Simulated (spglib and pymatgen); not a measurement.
Space group Pm-3m (No. 221); a = b = c = 4.987 Å, α = β = γ = 90.00°

```tsv
atom	site	symmetry	x	y	z
Ce	3c	4/mm.m	0.0000	0.5000	0.5000
Al	1a	m-3m	0.0000	0.0000	0.0000
C	1b	m-3m	0.5000	0.5000	0.5000
```

### Question
List the strongest reflections for Cu Kα radiation (λ = 1.54184 Å).

### Answer
Simulated powder pattern, Cu Kα, λ = 1.54184 Å (kinematic, ideal powder, no thermal factors, no anomalous dispersion; the 30 strongest lines at most, above 1 %, up to 2θ = 90°):

| 2θ (°) | d (Å) | I/Imax (%) | hkl |
|---|---|---|---|
| 17.78 | 4.987 | 24 | (100) |
| 25.25 | 3.527 | 13 | (110) |
| 31.06 | 2.879 | 100 | (111) |
| 36.02 | 2.494 | 56 | (200) |
| 40.44 | 2.230 | 12 | (210) |
| 44.50 | 2.036 | 6.1 | (211) |
| 51.85 | 1.763 | 38 | (220) |
| 55.26 | 1.662 | 5.6 | (221)+(300) |
| 58.53 | 1.577 | 2.8 | (310) |
| 61.68 | 1.504 | 42 | (311) |
| 64.75 | 1.440 | 13 | (222) |
| 67.74 | 1.383 | 2.4 | (320) |
| 70.67 | 1.333 | 3.2 | (321) |
| 76.38 | 1.247 | 6.1 | (400) |
| 79.19 | 1.210 | 3.1 | (410)+(322) |
| 81.96 | 1.176 | 1.7 | (411)+(330) |
| 84.72 | 1.144 | 18 | (331) |
| 87.46 | 1.115 | 18 | (420) |

Coordinates from mp-10036 of the Materials Project (computed, not measured). Analysis: spglib and pymatgen, 0.01 Å.
